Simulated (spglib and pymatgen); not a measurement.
## ZrCuSn: a form to analyse

ZrCuSn: orthorhombic, a = 6.6938 Å, b = 4.3263 Å, c = 7.7185 Å, α = 90.00°, β = 90.00°, γ = 90.00°.

Task: Compute d for (1 -2 1) and (1 -1 0) and their interplanar angle.

Result: d(1 -2 1) = 1.989 Å, d(1 -1 0) = 3.633 Å, angle between normals 21.0°; both lie in the zone [111].

Task: Compute d for (2 1 -1) and (2 -1 -1) and their interplanar angle.

Result: d(2 1 -1) = 2.504 Å, d(2 -1 -1) = 2.504 Å, angle between normals 70.7°; both lie in the zone [-1 0 -2].

Task: Compute d for (2 3 -2) and (1 -1 3) and their interplanar angle.

Result: d(2 3 -2) = 1.253 Å, d(1 -1 3) = 2.100 Å, angle between normals 124.7°; both lie in the zone [7 -8 -5].

Coordinates from mp-1101867 of the Materials Project (computed, not measured). (spglib and pymatgen; tolerance 0.01 Å.)
